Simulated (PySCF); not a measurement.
C2H6O2Si2, SMILES [SiH2]1[SiH2]OC=CO1. Atoms are numbered in the order given.

```xyz
12

C      0.6605     0.1238     1.6658
C     -0.6605    -0.1238     1.6658
O     -1.4811    -0.2775     0.5842
Si    -1.1568     0.1823    -1.0127
Si     1.1568    -0.1823    -1.0127
O      1.4811     0.2775     0.5842
H      1.1807     0.2349     2.6203
H     -1.1807    -0.2349     2.6203
H     -2.0165    -0.6599    -1.8849
H     -1.5033     1.6192    -1.2260
H      1.5033    -1.6192    -1.2260
H      2.0165     0.6599    -1.8849
```
Charge 0, spin multiplicity 1.

Geometry optimised at B3LYP-D3(BJ)/def2-SVP. This is a generated structure with no PubChem entry under its InChIKey; it may be hypothetical.

Two levels are set side by side: PBE/pcSseg-1 (PySCF) and B3LYP/pcSseg-1 (PySCF). GIAO shifts against H2O (¹⁷O), TMS (²⁹Si), TMS (¹H), TMS (¹³C) at the same level; non-relativistic, no solvent, atoms listed together averaged. Differences are taken from unrounded values.

```tsv
quantity	B3LYP
δ(¹³C) of C1, C2 (ppm)	136.1
δ(¹⁷O) of O3, O6 (ppm)	75.2
δ(²⁹Si) of Si4, Si5 (ppm)	-33.7
δ(¹H) of H7, H8 (ppm)	5.95
```

Task: What does PBE give, and how far is it from B3LYP? (Estimate from the structure and the level; the computed values follow.)

Result: 
```tsv
quantity	PBE	PBE minus B3LYP
δ(¹³C) of C1, C2 (ppm)	133.8	-2.4
δ(¹⁷O) of O3, O6 (ppm)	84.2	9.0
δ(²⁹Si) of Si4, Si5 (ppm)	-34.1	-0.4
δ(¹H) of H7, H8 (ppm)	6.01	0.06
```

Rough cost on one machine, each run with all the roots and properties that it gave: B3LYP against PBE within a factor of 2.
